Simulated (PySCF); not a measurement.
Gas-phase reaction: 3 SnF₂ + Br₂ → SnBr₂ + 2 SnF₃

Method: PySCF energies plus ideal-gas RRHO corrections (1 bar). † marks an energy on the PBE0/def2-TZVP geometry and frequencies; other levels use their own. MP2 and CCSD(T) freeze the core. Open shells (unrestricted): SnF₃ (multiplicity 2); the rest are closed-shell singlets. Sn: scalar-relativistic def2 core potential, no spin-orbit coupling. Br: all electrons, no relativistic terms. SnF₃: computed as isolated molecules; such fragments, hydroxides, amides, oligomers or adducts are transient or little studied in the gas. MP2 isn't extrapolated to the basis-set limit. CCSD(T) isn't extrapolated to the basis-set limit.

| level | ΔH°(298 K), kJ |
|---|---|
| CCSD(T)/def2-SVP† | -8 |
| M06-2X/def2-TZVP† | -38 |
| MP2/def2-TZVPP† | ___ |
| PBE/def2-SVP | ___ |
| PBE/def2-TZVP† | 25 |
| PBE0/def2-SVP† | -6 |
| PBE0/def2-TZVP | ___ |
| r2SCAN/def2-TZVP† | -22 |
| LDA/def2-TZVP† | 11 |
| ωB97M-V/def2-TZVP† | ___ |

Question: Complete the blanks.

Answer: 
- MP2/def2-TZVPP†, ΔH°(298 K), kJ: 19
- PBE/def2-SVP, ΔH°(298 K), kJ: 4
- PBE0/def2-TZVP, ΔH°(298 K), kJ: 2
- ωB97M-V/def2-TZVP†, ΔH°(298 K), kJ: 20
